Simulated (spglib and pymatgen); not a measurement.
## Ca(ZnGe)₂ in I4/mmm

```cif
data_Ca2Ge4Zn4
_chemical_formula_sum 'Ca2 Zn4 Ge4'
_space_group_name_H-M_alt 'I4/mmm'
_space_group_IT_number 139
_space_group_name_Hall '-I 4 2'
_cell_length_a 4.26050
_cell_length_b 4.26050
_cell_length_c 10.59264
_cell_angle_alpha 90.000
_cell_angle_beta 90.000
_cell_angle_gamma 90.000
loop_
_atom_site_label
_atom_site_type_symbol
_atom_site_symmetry_multiplicity
_atom_site_Wyckoff_symbol
_atom_site_fract_x
_atom_site_fract_y
_atom_site_fract_z
_atom_site_occupancy
Ca1 Ca 2 a 0.00000 0.00000 0.00000 1
Zn1 Zn 4 d 0.00000 0.50000 0.25000 1
Ge1 Ge 4 e 0.00000 0.00000 0.38259 1
```

**Question.** Describe the stacking of atomic layers parallel to (001) and the surface mesh of an ideal cut.

**Answer.** Surface mesh 4.261 Å × 4.261 Å, angle 90.0°, area 18.15 Å². The stacking repeats (up to a lateral shift) every 5.296 Å. Layers (atoms within 0.1 Å grouped), per mesh:

| layer | height (Å) | atoms | gap to next (Å) |
|---|---|---|---|
| 1 | 0.00 | Zn2 | 1.40 |
| 2 | 1.40 | Ge | 1.24 |
| 3 | 2.65 | Ca | 1.24 |
| 4 | 3.89 | Ge | 1.40 |

The structure is the DFT-relaxed one (GGA, GGA+U or r2SCAN) of Materials Project entry mp-13911. Worked out with spglib and pymatgen to 0.01 Å.
